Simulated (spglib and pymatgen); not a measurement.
A powder of CeAl4Si2Ir is tetragonal.

Simulated powder pattern, Cu Kα, λ = 1.54184 Å (kinematic, ideal powder, no thermal factors, no anomalous dispersion; the 18 strongest lines at most, above 1 %, up to 2θ = 90°):

```tsv
2θ (°)	I/Imax (%)
20.83	79
22.47	30
23.70	14
29.63	36
30.82	100
37.50	71
42.40	44
45.69	13
47.69	19
48.50	16
50.87	31
53.33	43
55.55	17
61.51	15
68.31	26
74.31	20
85.74	12
86.82	11
```

Q: Assign Miller indices and find the cell.

A: Centring P, a = b = 4.264 Å, c = 7.915 Å, α = β = γ = 90.00°. Lines: 20.83° (100), 22.47° (002), 23.70° (101), 29.63° (110), 30.82° (102), 37.50° (112), 42.40° (200), 45.69° (113), 47.69° (210), 48.50° (202), 50.87° (104), 53.33° (212), 55.55° (114), 61.51° (220), 68.31° (214), 74.31° (312), 85.74° (322), 86.82° (206). The structure behind the pattern has space group P4/mmm (No. 123); the lines alone need not fix it.

Coordinates from mp-1078427 of the Materials Project (computed, not measured). By spglib and pymatgen, symprec 0.01 Å.
